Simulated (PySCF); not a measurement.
Gas-phase reaction: Cl2 + 4 SnF3 = SnCl2 + 3 SnF4

Method: PySCF energies plus ideal-gas RRHO corrections (1 bar). † marks an energy on the PBE0/def2-TZVP geometry and frequencies; other levels use their own. CCSD(T) freezes the core. Open shells (unrestricted): SnF3 (multiplicity 2); the rest are closed-shell singlets. Sn: scalar-relativistic def2 core potential, no spin-orbit coupling. SnF3: computed as isolated molecules; such fragments, hydroxides, amides, oligomers or adducts are transient or little studied in the gas. CCSD(T) isn't extrapolated to the basis-set limit.

```csv
level,"ΔH°(298 K), kJ"
CCSD(T)/def2-SVP†,(withheld)
CCSD(T)/def2-TZVPP†,(withheld)
HF/def2-TZVP†,-559
PBE/def2-TZVP†,-525
PBE0/def2-SVP†,-581
PBE0/def2-TZVP,(withheld)
r2SCAN/def2-TZVP†,(withheld)
ωB97M-V/def2-TZVP†,-601
ωB97X-V/def2-TZVP†,-621
```

Task: Fill in the missing entries.

Result: 
- CCSD(T)/def2-SVP†, ΔH°(298 K), kJ: -644
- CCSD(T)/def2-TZVPP†, ΔH°(298 K), kJ: -646
- PBE0/def2-TZVP, ΔH°(298 K), kJ: -576
- r2SCAN/def2-TZVP†, ΔH°(298 K), kJ: -563
